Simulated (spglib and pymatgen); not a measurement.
A powder of NdSi₂Ni₉ is tetragonal.

Simulated powder pattern, Fe Kα, λ = 1.93735 Å (kinematic, ideal powder, no thermal factors, no anomalous dispersion; the 18 strongest lines at most, above 1 %, up to 2θ = 90°):

```csv
2θ (°),I/Imax (%)
32.71,17
39.47,19
40.40,16
43.79,7.0
46.16,25
52.17,13
52.87,76
52.92,100
57.80,26
61.05,18
62.95,36
63.03,6.3
66.12,19
67.94,8.2
72.84,9.3
82.09,14
82.69,14
87.36,7.7
```

Assign Miller indices and find the cell.

Centring I, a = 9.7307 Å, b = 9.7307 Å, c = 6.1444 Å, α = 90.00°, β = 90.00°, γ = 90.00°. Lines: 32.71° (220), 39.47° (301), 40.40° (112), 43.79° (202), 46.16° (321), 52.17° (411), 52.87° (420), 52.92° (312), 57.80° (103), 61.05° (402), 62.95° (501)+(431), 63.03° (213), 66.12° (422), 67.94° (521), 72.84° (323), 82.09° (541), 82.69° (532), 87.36° (224). The structure behind the pattern has space group I4₁/amd, origin choice 1 (No. 141); the lines alone need not fix it.

The structure is the DFT-relaxed one (GGA, GGA+U or r2SCAN) of Materials Project entry mp-1190833. (spglib and pymatgen; tolerance 0.01 Å.)
